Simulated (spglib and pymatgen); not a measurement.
```yaml
crystal:
  lattice:
    - [8.34103, 0.00000, 0.00000]
    - [-4.17052, 7.22354, 0.00000]
    - [0.00000, 0.00000, 4.18887]
  atoms:
    - { symbol: Dy, position: [0.23311, 0.00000, 0.50000] }
    - { symbol: Dy, position: [0.76689, 0.76689, 0.50000] }
    - { symbol: Dy, position: [0.00000, 0.23311, 0.50000] }
    - { symbol: Dy, position: [0.60394, 0.00000, 0.00000] }
    - { symbol: Dy, position: [0.39606, 0.39606, 0.00000] }
    - { symbol: Dy, position: [0.00000, 0.60394, 0.00000] }
    - { symbol: Fe, position: [0.00000, 0.00000, 0.00000] }
    - { symbol: Bi, position: [0.33333, 0.66667, 0.50000] }
    - { symbol: Bi, position: [0.66667, 0.33333, 0.50000] }
```

**Question.** Write the same structure as an XYZ file.

**Answer.** 
```xyz
9
Lattice="8.3410 0.0000 0.0000 -4.1705 7.2235 0.0000 0.0000 0.0000 4.1889" Properties=species:S:1:pos:R:3 pbc="T T T"
Dy     1.9444     0.0000     2.0944
Dy     3.1983     5.5397     2.0944
Dy    -0.9722     1.6839     2.0944
Dy     5.0375     0.0000     0.0000
Dy     1.6518     2.8610     0.0000
Dy    -2.5187     4.3626     0.0000
Fe     0.0000     0.0000     0.0000
Bi     0.0000     4.8157     2.0944
Bi     4.1705     2.4078     2.0944
```

Coordinates from mp-1205871 of the Materials Project (computed, not measured). Worked out with spglib and pymatgen to 0.01 Å.
